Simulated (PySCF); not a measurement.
Gas-phase reaction: Ge3H8 + 6 F = 3 GeH2F2 + 2 H

Energies from PySCF, thermal terms from the rigid-rotor harmonic-oscillator model, ideal gas at 1 bar. † marks an energy on the PBE0/def2-TZVP geometry and frequencies; other levels use their own. Open shells (unrestricted): F (multiplicity 2), H (multiplicity 2); the rest are closed-shell singlets. Spin-orbit splitting is ignored; it lowers the true energy and changes the entropy of F. Ge: all electrons, no relativistic terms. GeH2F2: computed as isolated molecules; such fragments, hydroxides, amides, oligomers or adducts are transient or little studied in the gas.

LDA/def2-TZVP† gives ΔH°(298 K) = -2330 kJ.

Task: What do BLYP/def2-TZVP†, PBE0/def2-SVP†, PBE/def2-SVP give?

Result: BLYP/def2-TZVP†: -1966 kJ; PBE0/def2-SVP†: -1844 kJ; PBE/def2-SVP: -2018 kJ. For scale, ΔH°(298 K) is -2330 kJ at this level, -1921 kJ at ωB97M-V/def2-TZVP†, and runs from -2330 to -1227 kJ over the 18 levels computed.
